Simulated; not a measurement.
## ZnSe structure problem

```
CELL_PARAMETERS angstrom
      3.32758     0.00000     0.00000
      0.00000     3.32758     0.00000
      0.00000     0.00000     3.32758
ATOMIC_POSITIONS crystal
  Zn 0.00000 0.00000 0.00000
  Se 0.50000 0.50000 0.50000
```

Q: Give the reciprocal lattice vectors (with 2π) and the volume of the Brillouin zone.

A: rows in 1/Å:
```
1.8882  0.0000  0.0000
0.0000  1.8882  0.0000
0.0000  0.0000  1.8882
```

Zone volume 6.732 Å⁻³.

Q: Reduce the Γ-centred 8×8×8 Monkhorst–Pack mesh by symmetry and time reversal: how many points are left?

A: 35 of 512.

Q: Give a standard band path and its points in this reciprocal basis.

A: One answer among several that fit: the path of Hinuma et al. (seekpath, lattice type cP2): Γ–X, X–M, M–Γ, Γ–R, R–X, R–M.

| point | k1 | k2 | k3 |
|---|---|---|---|
| Γ | 0.0000 | 0.0000 | 0.0000 |
| X | 0.0000 | 0.5000 | 0.0000 |
| M | 0.5000 | 0.5000 | 0.0000 |
| R | 0.5000 | 0.5000 | 0.5000 |

Relaxed structure: r2SCAN, not spin-polarised, no dispersion term. The cell is a decorated prototype, which may or may not be a known phase. Analysis: spglib and pymatgen, 0.01 Å.
